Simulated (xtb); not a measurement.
2,3-dichlorobuta-1,3-diene (C₄H₄Cl₂), SMILES C=C(Cl)C(=C)Cl. All values are semi-empirical tight-binding results from xtb (GFN2-xTB unless named), good for trends rather than for accurate numbers. The structure is a stationary point at GFN2-xTB. One conformer was computed; it need not be the lowest.

Optimised geometry:

Bonds (Å): C1–C2 1.328, C1–H7 1.075, C1–H8 1.075, C2–Cl3 1.734, C2–C4 1.460, C4–C5 1.328, C4–Cl6 1.734, C5–H9 1.075, C5–H10 1.075. Bond angles (°): C2–C1–H7 121.4, C2–C1–H8 121.1, H7–C1–H8 117.4, C1–C2–Cl3 119.2, C1–C2–C4 126.2, Cl3–C2–C4 114.7, C2–C4–C5 126.2, C2–C4–Cl6 114.7, C5–C4–Cl6 119.2, C4–C5–H9 121.1, C4–C5–H10 121.4, H9–C5–H10 117.4.
Charge 0, spin multiplicity 1.

Computed properties:
```
Quantity                                        Result
---------------------------------------  -------------
point group as xtb finds it                        C2h
orbital gap                                    3.47 eV
dipole moment                                   0.00 D
zero-point energy                        40.5 kcal/mol
G − E(el) at 298.15 K (modified RRHO)    21.2 kcal/mol
static polarisability (D4 model)            74.8 bohr³
solvation energy, GFN2-xTB/ALPB(water)   -1.9 kcal/mol
solvation energy, GFN2-xTB/ALPB(ch2cl2)  -5.3 kcal/mol
```

**Question.** Give the atomic charges and the Wiberg bond orders between heavy atoms. (Estimate from the structure and the level; the computed values follow.)

**Answer.** charges (e) C1 -0.09, C2 0.09, Cl3 -0.16, C4 0.09, C5 -0.09, Cl6 -0.16, H7 0.07, H8 0.08, H9 0.08, H10 0.07. Bond orders C1–C2 1.84, C2–Cl3 0.97, C2–C4 1.08, C4–C5 1.84, C4–Cl6 0.97.
